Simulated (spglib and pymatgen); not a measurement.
## GaMo₃ in Pm-3n

Space group Pm-3n (No. 223); a = b = c = 4.9453 Å, α = β = γ = 90.00°

```csv
atom,site,symmetry,x,y,z
Ga,2a,m-3.,0.0000,0.0000,0.0000
Mo,6c,-4m.2,0.0000,0.5000,0.2500
```

Do the factor-group analysis of the Γ-point phonons.

Point group m-3m, 8 atoms in the primitive cell, 24 modes. Γ = A2g + Eg + T1g + T2g + 3T1u + 2T2u. Acoustic: T1u. IR active: 2T1u. Raman active: Eg + T2g. Silent: A2g + T1g + 2T2u. (Labels as in phonopy's character tables, standard setting.)

Coordinates from mp-2377 of the Materials Project (computed, not measured). (spglib and pymatgen; tolerance 0.01 Å.)
